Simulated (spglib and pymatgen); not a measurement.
LiTbS2: one structure

```
LiTbS2
1.0
    1.96019     1.13172     6.13980
   -1.96019     1.13172     6.13980
    0.00000    -2.26343     6.13980
Li Tb S
1 1 2
Direct
  0.00000   0.00000   0.00000
  0.50000   0.50000   0.50000
  0.74944   0.74944   0.74944
  0.25056   0.25056   0.25056
```

Problem. Compute the reciprocal basis b1, b2, b3 (a_i·b_j = 2π δ_ij).

Solution. rows in 1/Å:
```
 1.6027   0.9253   0.3411
-1.6027   0.9253   0.3411
 0.0000  -1.8506   0.3411
```

Zone volume 3.035 Å⁻³.

Problem. Reduce the Γ-centred 10×10×10 Monkhorst–Pack mesh by symmetry and time reversal: how many points are left?

Solution. 116 of 1000.

Structure: Materials Project mp-1222297, relaxed with DFT. By spglib and pymatgen, symprec 0.01 Å.
